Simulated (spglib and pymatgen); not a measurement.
**Er₅CoSb₂ in Pnma**

Space group Pnma (No. 62); a = 12.0743 Å, b = 8.6295 Å, c = 7.8332 Å, α = 90.00°, β = 90.00°, γ = 90.00°

| atom | site | symmetry | x | y | z |
|---|---|---|---|---|---|
| Er | 4c | .m. | 0.2023 | 0.2500 | 0.3440 |
| Er | 4c | .m. | 0.4981 | 0.2500 | 0.4501 |
| Er | 4c | .m. | 0.1906 | 0.7500 | 0.3765 |
| Er | 8d | 1 | 0.0655 | 0.0355 | 0.6755 |
| Co | 4c | .m. | 0.4913 | 0.2500 | 0.0636 |
| Sb | 8d | 1 | 0.1725 | 0.5076 | 0.0670 |

Question: Expand the sites to the full conventional cell.

Answer: 32 atoms, in fractional coordinates:

| atom | x | y | z |
|---|---|---|---|
| Er | 0.2023 | 0.2500 | 0.3440 |
| Er | 0.2977 | 0.7500 | 0.8440 |
| Er | 0.7023 | 0.2500 | 0.1560 |
| Er | 0.7977 | 0.7500 | 0.6560 |
| Er | 0.0019 | 0.7500 | 0.9501 |
| Er | 0.4981 | 0.2500 | 0.4501 |
| Er | 0.5019 | 0.7500 | 0.5499 |
| Er | 0.9981 | 0.2500 | 0.0499 |
| Er | 0.1906 | 0.7500 | 0.3765 |
| Er | 0.3094 | 0.2500 | 0.8765 |
| Er | 0.6906 | 0.7500 | 0.1235 |
| Er | 0.8094 | 0.2500 | 0.6235 |
| Er | 0.0655 | 0.0355 | 0.6755 |
| Er | 0.0655 | 0.4645 | 0.6755 |
| Er | 0.4345 | 0.5355 | 0.1755 |
| Er | 0.4345 | 0.9645 | 0.1755 |
| Er | 0.5655 | 0.0355 | 0.8245 |
| Er | 0.5655 | 0.4645 | 0.8245 |
| Er | 0.9345 | 0.5355 | 0.3245 |
| Er | 0.9345 | 0.9645 | 0.3245 |
| Co | 0.0087 | 0.7500 | 0.5636 |
| Co | 0.4913 | 0.2500 | 0.0636 |
| Co | 0.5087 | 0.7500 | 0.9364 |
| Co | 0.9913 | 0.2500 | 0.4364 |
| Sb | 0.1725 | 0.5076 | 0.0670 |
| Sb | 0.1725 | 0.9924 | 0.0670 |
| Sb | 0.3275 | 0.0076 | 0.5670 |
| Sb | 0.3275 | 0.4924 | 0.5670 |
| Sb | 0.6725 | 0.5076 | 0.4330 |
| Sb | 0.6725 | 0.9924 | 0.4330 |
| Sb | 0.8275 | 0.0076 | 0.9330 |
| Sb | 0.8275 | 0.4924 | 0.9330 |

Coordinates from mp-510595 of the Materials Project (computed, not measured). Worked out with spglib and pymatgen to 0.01 Å.
